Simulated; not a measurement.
An input for the program (TlZnI3 (cubic perovskite) (Pm-3m)):

```yaml
crystal:
  lattice:
    - [5.0251742085, 0.0, 0.0]
    - [0.0, 5.0251742085, 0.0]
    - [0.0, 0.0, 5.0251742085]
  atoms:
    - { symbol: Tl, position: [0.0, 0.0, 0.0] }
    - { symbol: Zn, position: [0.5, 0.5, 0.5] }
    - { symbol: I, position: [0.5, 0.5, 0.0] }
    - { symbol: I, position: [0.5, 0.0, 0.5] }
    - { symbol: I, position: [0.0, 0.5, 0.5] }
kpoints:
  mp_grid: { grid: [4, 4, 4] }
hamiltonian:
  xc: pbe
  dispersion: d3bj
scf:
  occupations: { method: fermi_dirac, width: 0.02 }
relax:
  f_tol: 0.01
  max_steps: 100
  cell: {}
output:
  write_density: true
  write_potential: true
  elf: true
  volumetric_format: npy
```

```sh
dft run input.yaml --threads 4 --pin off --max-ram 17510MiB --backend cpu --events-out ev --progress --plain --runs-dir out
```

Q: How long will it take on 4 threads of Arm Neoverse V1, shared host, and how much memory?

It took 17 s; on shared hardware allow 8.7 s to 35 s. Peak host memory was 0.59 GiB. The sizes that set the cost: 3695 plane waves a state, 10 irreducible k points and 80 SCF cycles.

[Paths, hosts, dates, memory and timing lines, banners, echoed tables and standing remarks are left out of the program output.]

[Logs are printed without paths, hosts, clocks, repeated set-up lines and the standing remarks that a program may print on its own settings, such as how far it seeks lower states.]

[Runs of the session that timed out or met a known fault of the program may be left out.]

[Cells called generated may have been cut or substituted from an entry of the Crystallography Open Database or the Materials Project.]

[Hosts, paths, dates, database ids (printed as entryN), source tags and the programs' standing remarks are cut or masked in the printed files.]
